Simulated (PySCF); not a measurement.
Al2(mu-Cl)2(H)4 (Al2Cl2H4), SMILES [Cl][AlH2].[Cl][AlH2] (of the two monomers; the molecule is their bridged dimer), neutral, multiplicity 1.

Coordinates come from a PBE0-D3(BJ)/def2-SVP optimisation. The isomer is the one that the SMILES or the coordinates give; other isomers of the formula were not compared.

These are C-PCM-M06-2X/def2-SVP (PySCF 2.14.0) values and carry that method's errors.

The values are the electrostatic part of the solvation free energy, E(continuum) − E(gas) at the gas-phase geometry, in a cavity of scaled van der Waals radii (PySCF's table); cavitation and dispersion terms are not included. A continuum can't describe solvent molecules that bind to the metal. In vacuum the orbital gap is 9.42 eV. The dipole moment in vacuum is 0.00 D.

Computed values in water (ε = 78.36), acetonitrile (ε = 35.69), tetrahydrofuran (ε = 7.43):
```json
[
 {"solvent": "water", "ε": "78.36", "ΔG(elec) (kcal/mol)": "-4.1", "dipole (D)": "0.00", "gap (eV)": "9.64"},
 {"solvent": "acetonitrile", "ε": "35.69", "ΔG(elec) (kcal/mol)": "-4.0", "dipole (D)": "0.00", "gap (eV)": "9.64"},
 {"solvent": "tetrahydrofuran", "ε": "7.43", "ΔG(elec) (kcal/mol)": "-3.5", "dipole (D)": "0.00", "gap (eV)": "9.61"}
]
```
